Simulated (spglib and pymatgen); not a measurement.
# LiDy(WO$_{4}$)$_{2}$ in P2/c

Space group P2/c (No. 13); a = 5.1063 Å, b = 5.9066 Å, c = 10.9837 Å, α = 90.00°, β = 113.04°, γ = 90.00°

| atom | site | symmetry | x | y | z |
|---|---|---|---|---|---|
| Li | 2f | 2 | 0.5000 | 0.2419 | 0.2500 |
| Dy | 2e | 2 | 0.0000 | 0.6852 | 0.2500 |
| W | 4g | 1 | 0.2353 | 0.1748 | 0.4858 |
| O | 4g | 1 | 0.2035 | 0.6256 | 0.1056 |
| O | 4g | 1 | 0.2694 | 0.3682 | 0.3628 |
| O | 4g | 1 | 0.1460 | 0.0779 | 0.1137 |
| O | 4g | 1 | 0.6442 | 0.1130 | 0.5961 |

Task: Do the factor-group analysis of the Γ-point phonons.

Result: Point group 2/m, 24 atoms in the primitive cell, 72 modes. Γ = 17Ag + 19Bg + 17Au + 19Bu. Acoustic: Au + 2Bu. IR active: 16Au + 17Bu. Raman active: 17Ag + 19Bg. Silent: none. (Labels as in phonopy's character tables, standard setting.)

Structure: Materials Project mp-1192153, relaxed with DFT. By spglib and pymatgen, symprec 0.01 Å.
